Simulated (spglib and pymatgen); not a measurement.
**Y$_{3}$Cu$_{3}$Sb$_{4}$: one structure**

```
Y3Cu3Sb4
1.0
   -4.78390     4.78390     4.78390
    4.78390    -4.78390     4.78390
    4.78390     4.78390    -4.78390
Y Cu Sb
6 6 8
Direct
  0.87500   0.25000   0.12500
  0.75000   0.37500   0.62500
  0.62500   0.75000   0.37500
  0.25000   0.12500   0.87500
  0.12500   0.87500   0.25000
  0.37500   0.62500   0.75000
  0.37500   0.25000   0.62500
  0.75000   0.87500   0.12500
  0.12500   0.75000   0.87500
  0.25000   0.62500   0.37500
  0.62500   0.37500   0.25000
  0.87500   0.12500   0.75000
  0.65774   0.50000   0.00000
  0.50000   0.00000   0.15774
  0.00000   0.65774   0.50000
  0.34226   0.34226   0.34226
  0.84226   0.84226   0.84226
  0.00000   0.15774   0.50000
  0.50000   0.00000   0.65774
  0.15774   0.50000   0.00000
```

Give the reciprocal lattice vectors (with 2π) and the volume of the Brillouin zone.

rows in 1/Å:
```
0.0000  0.6567  0.6567
0.6567  0.0000  0.6567
0.6567  0.6567  0.0000
```

Zone volume 0.5664 Å⁻³.

How many irreducible k-points remain of a Γ-centred 8×8×8 mesh, with time reversal?

29 of 512.

The structure is the DFT-relaxed one (GGA, GGA+U or r2SCAN) of Materials Project entry mp-1106051. By spglib and pymatgen, symprec 0.01 Å.
